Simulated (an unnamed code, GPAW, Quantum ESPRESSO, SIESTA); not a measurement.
**NaLi3 (P1, 8 atoms in the cell) computed with different codes at matched settings**

Self-consistent single point.

```
CELL_PARAMETERS angstrom
      6.54517     0.00000     0.00000
     -3.27258     5.66828     0.00000
      0.00000     0.00000     5.39397
ATOMIC_POSITIONS crystal
  Na 0.33578 0.67595 0.74245
  Na 0.67704 0.33411 0.24923
  Li 0.15619 0.32301 0.24437
  Li 0.84529 0.67975 0.76106
  Li 0.83550 0.15537 0.74806
  Li 0.15720 0.83767 0.24925
  Li 0.68211 0.84029 0.24554
  Li 0.31090 0.15386 0.76003
```

Shared settings, as the unnamed code writes them: kpoints.mp_grid.grid = 3 3 4; scf.occupations.method = fermi_dirac; scf.occupations.width = 0.1 eV. Potentials and cutoffs stand in the table.

```json
[
 {"code": "Quantum ESPRESSO", "model": "PBEsol, GBRV 1.5 ultrasoft (PBESOL) pseudopotentials", "pressure (GPa)": "-0.30", "largest force (eV/Å)": "0.135", "cutoff": "40 Ry"},
 {"code": "unnamed code", "model": "PBEsol, PAW files made with PBE", "pressure (GPa)": "-0.31", "largest force (eV/Å)": "0.135", "cutoff": "420 eV"},
 {"code": "SIESTA", "model": "GGA PBEsol, numerical atomic orbitals DZP, PseudoDojo PBEsol standard norm-conserving potentials (rewritten from UPF to PSML)", "pressure (GPa)": "-0.25", "largest force (eV/Å)": "0.133", "cutoff": "grid 300 Ry"},
 {"code": "GPAW", "model": "PBEsol, GPAW PAW datasets PBEsol (made by gpaw-setup)", "pressure (GPa)": "-0.29", "largest force (eV/Å)": "0.135", "cutoff": "850 eV"}
]
```

Size of the force on each atom (eV/Å): Sizes of forces hide their directions.

```
code                Na1    Na2    Li3    Li4    Li5    Li6    Li7    Li8
----------------  -----  -----  -----  -----  -----  -----  -----  -----
Quantum ESPRESSO  0.099  0.135  0.088  0.089  0.058  0.076  0.033  0.087
unnamed           0.099  0.135  0.088  0.088  0.058  0.076  0.033  0.087
SIESTA            0.108  0.133  0.093  0.097  0.057  0.076  0.031  0.096
GPAW              0.099  0.135  0.088  0.089  0.058  0.075  0.033  0.087
```

The spread over the programs that give each value: pressure within 0.06 GPa; largest force within 0.002 eV/Å.

SIESTA uses small atom-centred bases, whose incompleteness enters pressures, forces and empty levels differently from a plane-wave cutoff. The unnamed code's pressure is given at a fixed set of plane waves, as the other plane-wave codes print theirs.

On the base mesh (4 4 5) the same programs gave: the unnamed code pressure -0.29 GPa; Quantum ESPRESSO pressure -0.29 GPa; GPAW pressure -0.27 GPa; SIESTA pressure -0.23 GPa.

The starting cell comes from a database of computed structures (which also holds hypothetical and non-ambient phases and stackings), without a prior relaxation at this level. Its atoms were displaced at random from the sites of space group no. 194.

Left out of this page: CP2K (unsound by tests on forces, stress, charge or solver warnings).

Keys are those of the unnamed code.
